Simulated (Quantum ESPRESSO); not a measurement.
## K₂LiInF₆ (Fm-3m) under strain

```
InK2LiF6
1.0
    0.00000     4.19872     4.19872
    4.19872     0.00000     4.19872
    4.19872     4.19872     0.00000
K Li In F
2 1 1 6
Direct
  0.75000   0.75000   0.75000
  0.25000   0.25000   0.25000
  0.50000   0.50000   0.50000
  0.00000   0.00000   0.00000
  0.74988   0.25012   0.25012
  0.25012   0.74988   0.74988
  0.25012   0.74988   0.25012
  0.74988   0.25012   0.74988
  0.25012   0.25012   0.74988
  0.74988   0.74988   0.25012
```
The cell was made here from a computed Materials Project entry: atoms relaxed in the unchanged cell (PBE without dispersion, pw.x of a modified build of Quantum ESPRESSO, symmetry kept). The parent is K2LiInF6 in Fm-3m; whether this form has been observed was not checked. Stability against distortions was not tested.

The last row's change in full: strained by +2 % along the cube axis and by -1 % across it, atoms relaxed (PBE, pw.x of Quantum ESPRESSO); the other rows go along the same path.

Method: field gradients by PBE PAW (JTH datasets; density from pw.x of Quantum ESPRESSO, gradients reconstructed from it by a script), 22.5 Ha, k-mesh 5×5×5 through Γ. Values are those of the named site's first atom. Cores are frozen. Against all-electron runs on small test molecules, this scheme's |Vzz| missed by +10 % on K, +6 % on Li, −17 % on In, −6 to +4 % (−29 % in KF) on F. Spin–orbit coupling is left out, a limit on In. Static lattice: thermal averaging is not included.

Unchanged cell: Vzz Li (a.u.) = 0.000, Vzz In (a.u.) = 0.000, Vzz F1 (a.u.) = 0.867, Vzz F2 (a.u.) = 0.867.

### Question
How do these values move along the path (axial strain (%): -2, +2)?

### Answer
```tsv
axial strain (%)	Vzz Li (a.u.)	Vzz In (a.u.)	Vzz F1 (a.u.)	Vzz F2 (a.u.)
-2	-0.008	-0.043	0.859	0.877
0	0.000	0.000	0.867	0.867
+2	0.007	0.036	0.871	0.851
```

As single numbers, gradients under 0.02 a.u. lie near what cutoff and mesh leave (some 0.003 a.u. in our sweeps); these rows share cutoff and mesh counts, so their differences are steadier.
